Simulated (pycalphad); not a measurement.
**Effect of Mg content in Al-Li-Mg**

Source of the numbers: pycalphad with the COST 507 light-alloy database (1999); pressure 1 atm. The data set is of 1999 and partly superseded. Phase fractions are per mole of atoms. Kinetics are ignored, which matters at the lower temperatures.

```csv
alloy,liquidus (K),first solid,solidus (K),phases at 420 K
Al-6.85Li-0.36Mg (at.%),?,FCC_A1,?,"FCC_A1 0.88, ALLI 0.12"
Al-6.85Li-1.08Mg (at.%),925,FCC_A1,906,"FCC_A1 0.88, ALLI 0.12"
Al-6.85Li-1.44Mg (at.%),923,FCC_A1,898,"FCC_A1 0.88, ALLI 0.12"
Al-6.85Li-2.16Mg (at.%),920,FCC_A1,884,"FCC_A1 0.87, ALLI 0.12, ALMG_BETA under 0.01"
Al-6.85Li-5.76Mg (at.%),901,FCC_A1,814,"FCC_A1 0.77, ALLI 0.12, ALMG_BETA 0.10"
```

Q: Complete the blanks.

A: 
- Al-6.85Li-0.36Mg (at.%), liquidus (K): 929
- Al-6.85Li-0.36Mg (at.%), solidus (K): 919

Database names, with the compositions (at.%) that they take in these runs: ALLI: Al 52 Li 47; ALMG_BETA: Al 61 Mg 39. FCC_A1 is fcc.
